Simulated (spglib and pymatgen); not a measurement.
# Lu5(Si5Ir2)2 in P4/mbm

Space group P4/mbm (No. 127); a = 12.490 Å, b = 12.490 Å, c = 4.182 Å, α = 90.00°, β = 90.00°, γ = 90.00°

| atom | site | symmetry | x | y | z |
|---|---|---|---|---|---|
| Lu | 2a | 4/m.. | 0.0000 | 0.0000 | 0.0000 |
| Lu | 4h | m.2m | 0.1741 | 0.3259 | 0.5000 |
| Lu | 4h | m.2m | 0.3845 | 0.1155 | 0.5000 |
| Si | 4g | m.2m | 0.0661 | 0.4339 | 0.0000 |
| Si | 8i | m.. | 0.2012 | 0.1651 | 0.0000 |
| Si | 8j | m.. | 0.0036 | 0.1548 | 0.5000 |
| Ir | 8i | m.. | 0.0194 | 0.2452 | 0.0000 |

Q: What layers does a cut along (001) meet, and what is the surface unit cell?

A: Surface mesh 12.490 Å × 12.490 Å, angle 90.0°, area 156.00 Å². The stacking repeats (up to a lateral shift) every 4.182 Å. Layers (atoms within 0.1 Å grouped), per mesh:

```json
[
 {"layer": "1", "height (Å)": "0.00", "atoms": "Lu8 Si8", "gap to next (Å)": "2.09"},
 {"layer": "2", "height (Å)": "2.09", "atoms": "Ir8 Lu2 Si12", "gap to next (Å)": "2.09"}
]
```

The structure is the DFT-relaxed one (GGA, GGA+U or r2SCAN) of Materials Project entry mp-542170. By spglib and pymatgen, symprec 0.01 Å.
